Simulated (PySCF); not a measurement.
Gas-phase reaction: SF₆ + 2 O ⇌ SF₄ + 2 FO

Energies from PySCF (xtb for GFN2), thermal terms from the rigid-rotor harmonic-oscillator model, ideal gas at 1 bar. 'Table' is the NASA 1993 thermochemical table (part measured, part estimated). S°(298 K) at PBE0/def2-TZVP differs from the NASA 1993 table for SF₄ (-5 J/mol/K); whether the harmonic model or the table's entry is off was not settled. † marks an energy on the PBE0/def2-TZVP geometry and frequencies; other levels use their own. 6-31G* has spherical d functions here. Open shells (unrestricted): O (multiplicity 3, electronic degeneracy 9), FO (multiplicity 2, electronic degeneracy 4); the rest are closed-shell singlets. GFN2 has no spin-polarisation term. Spin-orbit splitting is ignored; it lowers the true energy and changes the entropy of O, FO. B3LYP is the form with VWN-RPA correlation. The harmonic model lacks anharmonicity and excited electronic states, which grow with temperature; levels with a mode under 35 cm⁻¹ are left out. The table's entry may be an old estimate for SF₄, FO (not checked at source).

```csv
level,"ΔH°(298 K), kJ",minus table,"ΔG°(1600 K), kJ"
table,176.5,-,-0.6
B3LYP/6-31G*,78.0,-98.5,-82.7
GFN2-xTB,-302.3,-478.8,-455.0
HF/6-31G*,439.0,262.5,272.9
HF/def2-TZVP†,473.4,296.9,309.4
PBE0/def2-SVP†,118.7,-57.8,-45.3
PBE0/def2-TZVP,145.7,-30.8,-18.3
r2SCAN/def2-TZVP†,135.8,-40.7,-28.2
ωB97M-V/def2-TZVP†,150.5,-26.0,-13.5
```
